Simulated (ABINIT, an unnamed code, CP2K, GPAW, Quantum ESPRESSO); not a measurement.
## InAsF6 (P1, 8 atoms in the cell) computed with different codes at matched settings

Self-consistent single point.

```xyz
8
Lattice="3.8193 2.2051 2.6199 -3.8193 2.2051 2.6199 0.0000 -4.4102 2.6199" Properties=species:S:1:pos:R:3 pbc="T T T"
In     0.0109    -0.0061    -0.0029
As    -0.0038    -0.0195     3.9285
F     -1.0732     0.9306     2.8901
F      1.0847    -0.9446     4.9844
F     -0.3226    -1.3998     2.8660
F      0.2915     1.4200     4.9905
F      1.3673     0.4777     2.8865
F     -1.3549    -0.4585     4.9664
```

All programs got the same cell, k-point mesh and kind of occupations (in the unnamed code's words: kpoints.mp_grid.grid = 3 3 3; scf.occupations.method = fermi_dirac; scf.occupations.width = 0.02 eV); potentials, basis and cutoffs are each program's usual ones.

```json
[
 {"code": "GPAW", "model": "LDA (Perdew-Wang 92), GPAW PAW datasets LDA (gpaw-data 1.0.1)", "pressure (GPa)": "–", "largest force (eV/Å)": "1.028", "gap on the mesh (eV)": "3.559", "cutoff": "950 eV"},
 {"code": "ABINIT", "model": "LDA (PW92), norm-conserving pseudopotentials (PseudoDojo nc-sr-04 LDA standard)", "pressure (GPa)": "-6.57", "largest force (eV/Å)": "1.275", "gap on the mesh (eV)": "3.524", "cutoff": "42 Ha"},
 {"code": "CP2K", "model": "LDA (Pade form), GPW, DZVP-MOLOPT-SR-GTH basis, GTH-PADE potentials (GTH_POTENTIALS)", "pressure (GPa)": "-5.01", "largest force (eV/Å)": "–", "gap on the mesh (eV)": "3.497", "cutoff": "grid 550 Ry"},
 {"code": "Quantum ESPRESSO", "model": "LDA (PZ), GBRV 1.5 ultrasoft (LDA) pseudopotentials", "pressure (GPa)": "-4.67", "largest force (eV/Å)": "1.034", "gap on the mesh (eV)": "3.510", "cutoff": "40 Ry"},
 {"code": "unnamed code", "model": "LDA (PW92), PAW files made with PBE", "pressure (GPa)": "-7.03", "largest force (eV/Å)": "1.267", "gap on the mesh (eV)": "3.571", "cutoff": "default"}
]
```

Size of the force on each atom (eV/Å): Sizes of forces hide their directions.

| code | In1 | As2 | F3 | F4 | F5 | F6 | F7 | F8 |
|---|---|---|---|---|---|---|---|---|
| GPAW | 0.048 | 0.977 | 0.279 | 0.601 | 0.550 | 1.028 | 0.793 | 0.175 |
| ABINIT | 0.047 | 0.894 | 0.594 | 0.900 | 0.837 | 1.275 | 1.072 | 0.517 |
| Quantum ESPRESSO | 0.047 | 1.034 | 0.139 | 0.336 | 0.341 | 0.787 | 0.530 | 0.163 |
| unnamed code | 0.047 | 0.878 | 0.597 | 0.901 | 0.840 | 1.267 | 1.067 | 0.524 |

A dash marks a value that a program does not give, or that is left out as unsure.

Gaps are read on the mesh. Another mesh or the band path gives a smaller gap, so these values are not converged in the mesh.

The spread over the programs that give each value: pressure within 2.36 GPa; largest force within 0.247 eV/Å; gap on the mesh within 0.074 eV.

The starting cell comes from a database of computed structures (which also holds hypothetical and non-ambient phases and stackings), without a prior relaxation at this level. Its atoms were displaced at random from the sites of space group no. 148. On the unnamed code's run: In the base run, with a pressure of about -7 GPa the cell is away from its equilibrium volume at this level. In the base run, forces exceed 1 eV/Å. Another mesh or the band path of this cell gives a smaller gap, so this value is not converged in the mesh.

Task: Why do the programs differ, and what cannot be compared?

Result: Differences of this kind can come from the potentials, where these differ, and from what each basis and cutoff leave unconverged. The valence holds different numbers of electrons (GPAW 60, ABINIT 70, CP2K 60, Quantum ESPRESSO 60, the unnamed code 70). The zero of total energies and Fermi levels follows the potentials and each program's conventions, so they are not compared here. CP2K uses small atom-centred bases, whose incompleteness enters pressures, forces and empty levels differently from a plane-wave cutoff. The unnamed code's pressure is given at a fixed set of plane waves, as the other plane-wave codes print theirs; with its correction for the finite basis it is -6.51 GPa (the shift of 0.52 GPa shows how far the cutoff is from converged). The pressure of GPAW is left out: its cutoff lies under the one at which its stress was checked. The same LDA comes in different parametrisations, which differ slightly. In the pressure, CP2K (by 1.56) and Quantum ESPRESSO (by 1.90) lie more than 1 GPa from the median of the plane-wave programs.

Keys are those of the unnamed code.
